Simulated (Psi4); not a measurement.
C₄H₂F₂, singlet, at a GFN2-xTB geometry; MP3/cc-pVDZ in Psi4 1.11.

Input for Psi4:
```
memory 2 GB

molecule {
0 1
  C    -2.66240665   -0.42827874   -0.10709884
  C    -1.58263073    0.08968935   -0.18744566
  C    -0.32686062    0.71763961   -0.29007753
  C     0.80944049    0.11865625    0.03671414
  F     0.93749058   -1.11811800    0.49394841
  F     2.00404330    0.69173169   -0.05218599
  H    -3.60487619   -0.88267001   -0.03614608
  H    -0.29418367    1.73390804   -0.65226837
}

set basis cc-pvdz
set freeze_core true

energy('mp3')
print_variables()
```

Output, abridged:

```
    Information: MP3 default algorithm changed to DF in August 2020. Use `set mp_type conv` for previous behavior.
    For method 'MP3', SCF Algorithm Type (re)set to DISK_DF.

   => Loading Basis Set <=

    Name: CC-PVDZ
    Role: ORBITAL
    Keyword: BASIS

         ---------------------------------------------------------
                                   SCF
               by Justin Turney, Rob Parrish, Andy Simmonett
                          and Daniel G. A. Smith
                              RHF Reference
         ---------------------------------------------------------

  ==> Geometry <==

    Molecular point group: c1
    Full point group: C1

    Geometry (in Angstrom), charge = 0, multiplicity = 1:

       Center              X                  Y                   Z               Mass
    ------------   -----------------  -----------------  -----------------  -----------------
         C           -2.739729640394    -0.413845755880    -0.119870720347    12.000000000000
         C           -1.659953720394     0.104122334120    -0.200217540347    12.000000000000
         C           -0.404183610394     0.732072594120    -0.302849410347    12.000000000000
         C            0.732117499606     0.133089234120     0.023942259653    12.000000000000
         F            0.860167589606    -1.103685015880     0.481176529653    18.998403162730
         F            1.926720309606     0.706164674120    -0.064957870347    18.998403162730
         H           -3.682199180394    -0.868237025880    -0.048917960347     1.007825032230
         H           -0.371506660394     1.748341024120    -0.665040250347     1.007825032230

  Running in c1 symmetry.

  Rotational constants: A =      0.34358  B =      0.07240  C =      0.05980 [cm^-1]
  Rotational constants: A =  10300.14283  B =   2170.62199  C =   1792.81037 [MHz]
  Nuclear repulsion =  201.181985310779368

  Charge       = 0
  Multiplicity = 1
  Electrons    = 44
  Nalpha       = 22
  Nbeta        = 22

  ==> Algorithm <==

  SCF Algorithm Type is DISK_DF.
  DIIS enabled.
  MOM disabled.
  Fractional occupation disabled.
  Guess Type is SAD.
  Energy threshold   = 1.00e-08
  Density threshold  = 1.00e-08
  Integral threshold = 1.00e-12

  ==> Primary Basis <==

  Basis Set: CC-PVDZ
    Blend: CC-PVDZ
    Number of shells: 42
    Number of basis functions: 94
    Number of Cartesian functions: 100
    Spherical Harmonics?: true
    Max angular momentum: 2

   => Loading Basis Set <=

[...]
  @DF-RHF Final Energy:  -351.43299122416897
    Total Energy =                       -351.4329912241689726
  DIE_IF_NOT_CONVERGED          => (empty)
[...]
  ZORA_RADIAL_POINTS            => (empty)
  ZORA_SPHERICAL_POINTS         => (empty)

	For this residual convergence, default PCG convergence is:     1.00e-07
	For this energy convergence, default residual convergence is:     3.16e-07

 ==============================================================================
 ==============================================================================
 ==============================================================================

                     DF-MP3
              Program Written by Ugur Bozkaya
              Latest Revision September 9, 2017

 ==============================================================================
 ==============================================================================
 ==============================================================================

	MO spaces...

	 FC   OCC   VIR   FV
	----------------------
	  6   16    72    0

	Number of basis functions in the DF-CC basis: 364

	Total memory requirement for DF+CC int:     58.81 MB

	Computing DF-MP2 energy ...
	=======================================================================
	Nuclear Repulsion Energy (a.u.)    :   201.18198531077937
	DF-HF Energy (a.u.)                :  -351.43299122416897
	REF Energy (a.u.)                  :  -351.43299122416897
	DF-MP2 Correlation Energy (a.u.)   :    -0.87167985532085
	DF-MP2 Total Energy (a.u.)         :  -352.30467107948982
	=======================================================================

	=======================================================================
	================ MP3 FINAL RESULTS ====================================
	=======================================================================
	Nuclear Repulsion Energy (a.u.)    :   201.18198531077937
	SCF Energy (a.u.)                  :  -351.43299122416897
	REF Energy (a.u.)                  :  -351.43299122416897
	3rd Order Energy (a.u.)            :    -0.01439174052643
	DF-MP2.5 Correlation Energy (a.u.) :    -0.87887572558407
	DF-MP2.5 Total Energy (a.u.)       :  -352.31186694975304
	DF-MP3 Correlation Energy (a.u.)   :    -0.88607159584726
	DF-MP3 Total Energy (a.u.)         :  -352.31906282001626
	=======================================================================

  Variable Map:
  ----------------------------------------------------------------------------
[...]
  Array Variable Map:
  ----------------------------------------------------------------------------
[...]
[...]
```
